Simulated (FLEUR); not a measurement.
# Magnetic state of Ni3 Cu3 Ni3 001 from several starts

Aim: find out whether Ni3 Cu3 Ni3 001 carries moments, and which collinear order costs least.

Calculated with FLEUR MaX-R8.1; PBE; all-electron FLAPW film, Dirac cores, scalar-relativistic bands.

## 1. The structure

The cell holds 9 atoms: 6 Ni and 3 Cu. Cell: a = 2.556 Å, b = 2.556 Å, c = 25.759 Å, α = 90.0°, β = 90.0°, γ = 90.0°. Ideal sites on the substrate's mesh, layer spacings from atomic volumes, unrelaxed. Vacuum lies along c.

Structure file:

```xyz
9
Lattice="2.5562 0.0000 0.0000 0.0000 2.5562 0.0000 0.0000 0.0000 25.7586" Properties=species:S:1:pos:R:3
Ni    0.0000    0.0000    6.0000
Ni    1.2781    1.2781    7.6682
Ni    0.0000    0.0000    9.3363
Cu    1.2781    1.2781   11.0734
Cu    0.0000    0.0000   12.8793
Cu    1.2781    1.2781   14.6852
Ni    0.0000    0.0000   16.4222
Ni    1.2781    1.2781   18.0904
Ni    0.0000    0.0000   19.7586
```

It is built of layers of Ni (space group 225) and Cu (space group 225).

## 2. Run 1 (ferro ++++++)

The parallel start comes first: it shows whether parallel moments hold.

inpgen writes inp.xml from crystal.txt; cutoffs, mixing, functional, smearing and local orbitals are then set in the file. The k list default-1 (kpts.xml, not shown) is a Γ-centred 20×20×1 mesh; where the ranks do not divide the number of points, some are split in two of half the weight.

The input, inp.xml:

```
<?xml version="1.0" encoding="UTF-8" standalone="no"?>
<fleurInput fleurInputVersion="0.39">
   <comment>
      CuNi2
   </comment>
   <calculationSetup>
      <cutoffs Kmax="3.71" Gmax="11.1" GmaxXC="11.1" numbands="0"/>
      <scfLoop itmax="150" minDistance="0.00002" maxIterBroyd="15" imix="Anderson" alpha="0.03" precondParam="0.0" spinf="2.0" sdNocoIR="T"/>
      <coreElectrons ctail="T" frcor="F" kcrel="0" coretail_lmax="0"/>
      <xcFunctional name="pbe" relativisticCorrections="F"/>
      <magnetism jspins="2"/>
      <soc l_soc="F" theta="0.0" phi="0.0" spav="F"/>
      <expertModes spex="0" secvar="F"/>
      <geometryOptimization l_f="F" forcealpha="1.0" forcemix="BFGS" epsdisp="0.00001" epsforce="0.00001"/>
      <ldaU l_linMix="F" mixParam="0.05" spinf="1.0"/>
   </calculationSetup>
   <cell>
      <bzIntegration valenceElectrons="141.0" mode="hist" fermiSmearingEnergy="0.00183747">
         <kPointListSelection listName="default-1"/>
         <xi:include xmlns:xi="http://www.w3.org/2001/XInclude" href="kpts.xml"> </xi:include>
      </bzIntegration>
      <xi:include xmlns:xi="http://www.w3.org/2001/XInclude" href="sym.xml"> </xi:include>
      <filmLattice scale="1.0" dVac="31.22" dTilda="33.72">
         <bravaisMatrixFilm>
            <row-1>    4.8305009121673983     0.0000000000000000</row-1>
            <row-2>    0.0000000000000000     4.8305009121673983</row-2>
         </bravaisMatrixFilm>
         <vacuumEnergyParameters vacuum="1" spinUp="-.25" spinDown="-.25"/>
      </filmLattice>
   </cell>
   <atomSpecies>
      <species name="Nickel (Ni.801" element="Ni" atomicNumber="28">
         <mtSphere radius="2.21" gridPoints="731" logIncrement="0.017"/>
         <atomicCutoffs lmax="8" lnonsphr="6"/>
         <electronConfig flipSpins="F">
            <coreConfig>(1s1/2) (2s1/2) (2p1/2) (2p3/2)</coreConfig>
            <valenceConfig>(3s1/2) (3p1/2) (3p3/2) (4s1/2) (3d3/2) (3d5/2)</valenceConfig>
            <stateOccupation state="(3d3/2)" spinUp="1.6" spinDown="1.6"/>
            <stateOccupation state="(3d5/2)" spinUp="2.8005" spinDown="1.9995"/>
         </electronConfig>
         <energyParameters s="4" p="4" d="3" f="4"/>
         <lo type="SCLO" l="0" n="3" eDeriv="0"/>
         <lo type="SCLO" l="1" n="3" eDeriv="0"/>
      </species>
      <species name="Copper (Cu)" element="Cu" atomicNumber="29">
         <mtSphere radius="2.29" gridPoints="757" logIncrement="0.016"/>
         <atomicCutoffs lmax="8" lnonsphr="6"/>
         <electronConfig flipSpins="F">
            <coreConfig>(1s1/2) (2s1/2) (2p1/2) (2p3/2) (3s1/2) (3p1/2) (3p3/2)</coreConfig>
            <valenceConfig>(4s1/2) (3d3/2) (3d5/2)</valenceConfig>
            <stateOccupation state="(4s1/2)" spinUp="0.500000" spinDown="0.500000"/>
         </electronConfig>
         <energyParameters s="4" p="4" d="3" f="4"/>
      </species>
   </atomSpecies>
   <atomGroups>
      <atomGroup species="Nickel (Ni.801">
         <filmPos label="                   1">.0000000000 .0000000000 -12.9999700697</filmPos>
         <filmPos label="                   9">.0000000000 .0000000000 12.9999700697</filmPos>
         <force calculate="T" relaxXYZ="TTT"/>
      </atomGroup>
      <atomGroup species="Nickel (Ni.801">
         <filmPos label="                   2">1.000/2.000 1.000/2.000 -9.8475741943</filmPos>
         <filmPos label="                   8">1.000/2.000 1.000/2.000 9.8475741943</filmPos>
         <force calculate="T" relaxXYZ="TTT"/>
      </atomGroup>
      <atomGroup species="Nickel (Ni.801">
         <filmPos label="                   3">.0000000000 .0000000000 -6.6951783189</filmPos>
         <filmPos label="                   7">.0000000000 .0000000000 6.6951783189</filmPos>
         <force calculate="T" relaxXYZ="TTT"/>
      </atomGroup>
      <atomGroup species="Copper (Cu)">
         <filmPos label="                   4">1.000/2.000 1.000/2.000 -3.4126698130</filmPos>
         <filmPos label="                   6">1.000/2.000 1.000/2.000 3.4126698130</filmPos>
         <force calculate="T" relaxXYZ="TTT"/>
      </atomGroup>
      <atomGroup species="Copper (Cu)">
         <filmPos label="                   5">.0000000000 .0000000000 .0000000000</filmPos>
         <force calculate="T" relaxXYZ="TTT"/>
      </atomGroup>
   </atomGroups>
   <output dos="F" band="F" slice="F">
      <bandDOS minEnergy="-.5*Htr" maxEnergy="0.5*Htr" sigma="0.015" storeEVData="T"/>
      <plotting iplot="0" polar="F">
         <plot TwoD="T" vec1="  1.0  0.0  0.0" vec2="  0.0  1.0  0.0" vec3="  0.0  0.0  1.0" zero="  0.0  0.0 -0.5" file="plot"/>
      </plotting>
      <moessbauerParams electricFieldGradient="F" isomerShift="F" coreHyperfine="F" valenceHyperfine="F"/>
   </output>
</fleurInput>
```

The input, crystal.txt:

```
CuNi2
&input film=T cartesian=F /
2.55619100000  0.00000000000  0.00000000000
0.00000000000  2.55619100000  0.00000000000
0.00000000000  0.00000000000  1.00000000000
1.8897261246
1.0 1.0 1.0

9
28 0.00000000000  0.00000000000  -12.99997006966 : 0.801
28 0.50000000000  0.50000000000  -9.84757419426 : 0.801
28 0.00000000000  0.00000000000  -6.69517831886 : 0.801
29 0.50000000000  0.50000000000  -3.41266981298
29 0.00000000000  0.00000000000  0.00000000000
29 0.50000000000  0.50000000000  3.41266981298
28 0.00000000000  0.00000000000  6.69517831886 : 0.801
28 0.50000000000  0.50000000000  9.84757419426 : 0.801
28 0.00000000000  0.00000000000  12.99997006966 : 0.801

&kpt div1=20 div2=20 div3=1 gamma=T /
```

The run is started by

```sh
$ OMP_NUM_THREADS=1 inpgen -f crystal.txt > inpgen.log  # inp.xml is then edited as shown
$ OMP_NUM_THREADS=1 mpirun -n 4 fleur_MPI > fleur.log
```

The program printed:

```text
Welcome to FLEUR        (www.flapw.de)
      MaX-Release 8.1          (www.max-centre.eu)

 ========== k-point set info ==========
 Selected k-point list: default-1
 k-point list type: mesh
 0 x 0 x 0
 Number of k points: 68

 ------------Calculation Setup---------------------------
 Number of MPI-tasks      :            4
 Number of PE/node        :            4
 Number of OMP-threads    :            1
 k-points in parallel     :            4
 pe's per k-point         :            1
 No of k-point loops      :           17
 Eigenvalue solver        :       lapack
 Number of basis functions:          754
 Approximate size of matrices (H+S) per k-point:         0.008 GB
 --------------------------------------------------------
 Iteration:     1   Distance:     112.43045346 me/bohr^3
 Iteration:     2   Distance:     109.24650972 me/bohr^3
 Iteration:     3   Distance:      35.43342051 me/bohr^3
 Iteration:     4   Distance:      33.57921591 me/bohr^3
 Iteration:     5   Distance:      28.51403114 me/bohr^3
 Iteration:     6   Distance:      18.19892129 me/bohr^3
 Iteration:     7   Distance:      12.13308837 me/bohr^3
 Iteration:     8   Distance:       7.82823850 me/bohr^3
 Iteration:     9   Distance:       7.02614255 me/bohr^3
 Iteration:    10   Distance:       6.43632687 me/bohr^3
[... 40 iterations left out ...]
 Iteration:    51   Distance:       0.00022166 me/bohr^3
 Iteration:    52   Distance:       0.00034232 me/bohr^3
 Iteration:    53   Distance:       0.00007845 me/bohr^3
 Iteration:    54   Distance:       0.00006935 me/bohr^3
 Iteration:    55   Distance:       0.00005913 me/bohr^3
 Iteration:    56   Distance:       0.00006039 me/bohr^3
 Iteration:    57   Distance:       0.00002753 me/bohr^3
 Iteration:    58   Distance:       0.00003359 me/bohr^3
 Iteration:    59   Distance:       0.00002182 me/bohr^3
 Iteration:    60   Distance:       0.00001819 me/bohr^3

 ********************************************************************
 Run finished successfully
 Stop message:
   all done
 ********************************************************************

--- out.xml (last complete iteration) ---
<iteration numberForCurrentRun="   60" overallNumber="   60">
         [... left out ...]
         <bandgap value="0.0022997026" units="eV"/>
         <sumValenceSingleParticleEnergies value="-162.5317271193" units="Htr"/>
         <FermiEnergy value="-0.1778129457" units="Htr"/>
         <valenceDensity>
            <mtCharges spin="1">
               <mtCharge atomType="1" total="8.7665655" s="1.1836529" p="3.1047299" d="4.4698743" f="0.0063441"/>
               <mtCharge atomType="2" total="8.7771780" s="1.1938423" p="3.1650264" d="4.4044242" f="0.0106944"/>
               <mtCharge atomType="3" total="8.6891944" s="1.1886062" p="3.1562701" d="4.3319859" f="0.0095557"/>
               <mtCharge atomType="4" total="5.0398423" s="0.2302988" p="0.1958726" d="4.5997858" f="0.0105821"/>
               <mtCharge atomType="5" total="5.0242078" s="0.2253455" p="0.1908024" d="4.5958494" f="0.0093421"/>
            </mtCharges>
            <mtCharges spin="2">
               <mtCharge atomType="1" total="7.9978648" s="1.1849461" p="3.1167358" d="3.6877083" f="0.0065478"/>
               <mtCharge atomType="2" total="8.1213147" s="1.1968441" p="3.1808358" d="3.7289708" f="0.0114803"/>
               <mtCharge atomType="3" total="8.2090323" s="1.1912482" p="3.1684994" d="3.8367992" f="0.0097552"/>
               <mtCharge atomType="4" total="5.0460023" s="0.2337991" p="0.2050043" d="4.5932204" f="0.0107314"/>
               <mtCharge atomType="5" total="5.0342270" s="0.2259319" p="0.1918451" d="4.6041525" f="0.0094262"/>
            </mtCharges>
            <spinDependentCharge spin="1" total="72.2858353" interstitial="4.6200484" mtSpheres="67.5697683" vacuum1="0.0480093"/>
            <spinDependentCharge spin="2" total="68.7141650" interstitial="4.8261249" mtSpheres="63.7826552" vacuum1="0.0526924"/>
            <totalCharge value="141.0000002577"/>
         </valenceDensity>
         [... left out ...]
         <allElectronCharges>
            <spinDependentCharge spin="1" total="129.2858353" interstitial="4.6268424" mtSpheres="124.5629743" vacuum1="0.0480093"/>
            <spinDependentCharge spin="2" total="125.7141649" interstitial="4.8329289" mtSpheres="120.7758512" vacuum1="0.0526924"/>
            <totalCharge value="255.0000001973"/>
         </allElectronCharges>
         <magneticMomentsInMTSpheres units="muBohr">
            <globalMagMoment atomType="1" vec="0.00000   0.00000   0.76870"/>
            <localMagMoment atomType="1" vec="0.00000   0.00000   0.76870"/>
            <globalMagMoment atomType="2" vec="0.00000   0.00000   0.65586"/>
            <localMagMoment atomType="2" vec="0.00000   0.00000   0.65586"/>
            <globalMagMoment atomType="3" vec="0.00000   0.00000   0.48016"/>
            <localMagMoment atomType="3" vec="0.00000   0.00000   0.48016"/>
            <globalMagMoment atomType="4" vec="0.00000   0.00000  -0.00615"/>
            <localMagMoment atomType="4" vec="0.00000   0.00000  -0.00615"/>
            <globalMagMoment atomType="5" vec="0.00000   0.00000  -0.01002"/>
            <localMagMoment atomType="5" vec="0.00000   0.00000  -0.01002"/>
         </magneticMomentsInMTSpheres>
         <moessbauerParams unitsHFF="kG" unitsIS="e/bohr^3" unitsEFG="Htr/bohr^2">
         </moessbauerParams>
         <totalEnergy value="   -14090.0242079812" units="Htr">
            <sumOfEigenvalues value="    -8196.7645213914">
               <coreElectrons value="-8034.2327942721"/>
               <valenceElectrons value="-162.5317271193"/>
            </sumOfEigenvalues>
            <densityCoulombPotentialIntegral value="-21758.6448987202"/>
            <densityEffectivePotentialIntegral value="-22517.9241816818"/>
            <chargeDenXCDenIntegral value="-584.4070058354"/>
            <FockExchangeEnergyValence value="0.0000000000"/>
            <FockExchangeEnergyCore value="0.0000000000"/>
            <atomTypeDependentContributions atomType="1">
               <electronNucleiInteractionDifferentMTs value="3645.6792594871"/>
               <MadelungTerm value="-10.4119500640"/>
            </atomTypeDependentContributions>
            <atomTypeDependentContributions atomType="2">
               <electronNucleiInteractionDifferentMTs value="3647.3001221307"/>
               <MadelungTerm value="-8.4523713370"/>
            </atomTypeDependentContributions>
            <atomTypeDependentContributions atomType="3">
               <electronNucleiInteractionDifferentMTs value="3647.4734987015"/>
               <MadelungTerm value="-8.5206874615"/>
            </atomTypeDependentContributions>
            <atomTypeDependentContributions atomType="4">
               <electronNucleiInteractionDifferentMTs value="3980.0050582789"/>
               <MadelungTerm value="-6.4287072628"/>
            </atomTypeDependentContributions>
            <atomTypeDependentContributions atomType="5">
               <electronNucleiInteractionDifferentMTs value="1989.8235846435"/>
               <MadelungTerm value="-3.3591737094"/>
            </atomTypeDependentContributions>
            <tkbTimesEntropy value="0.0030211522"/>
            <freeEnergy value="-14090.0272291335"/>
            <extrapolationTo0K value="-14090.0257185573"/>
         </totalEnergy>
         <densityConvergence units="me/bohr^3">
            <chargeDensity spin="1" distance="0.0000029665"/>
            <chargeDensity spin="2" distance="0.0000172535"/>
            <overallChargeDensity distance="0.0000167913"/>
            <spinDensity distance="0.0000181939"/>
         </densityConvergence>
      </iteration>
```

Wall time 9.2 min (4 MPI ranks of Arm Neoverse V2, shared host); peak memory 0.46 GiB; 37 min of CPU time.

Spin moment in the muffin-tin sphere by atom:

```tsv
atom	spin moment in the muffin-tin sphere (μB)
Ni1	0.769
Ni2	0.656
Ni3	0.480
Cu4	-0.006
Cu5	-0.010
Cu6	-0.006
Ni7	0.480
Ni8	0.656
Ni9	0.769
```

Numbers from this step:

- free energy: -383409.1731 eV
- program's band gap on this mesh (in a metal only a level spacing): 0.002300 eV
- magnetization: 3.572 μB
- final state: ferromagnetic

After 60 cycles the largest moment stands at 0.769 μB.

[end of part 1 of 2]

[Logs and program files are shortened in this print: banners, set-up blocks, solver, clock and traceback lines can be left out without a mark of their own.]

[Logs are printed without paths, hosts, clocks, repeated set-up lines and the standing remarks that a program may print on its own settings, such as how far it seeks lower states.]

[Hosts, paths, dates, database ids (printed as entryN), source tags and the programs' standing remarks are cut or masked in the printed files.]

[Where a cell is said to come from a database of computed structures, the database is the Materials Project.]
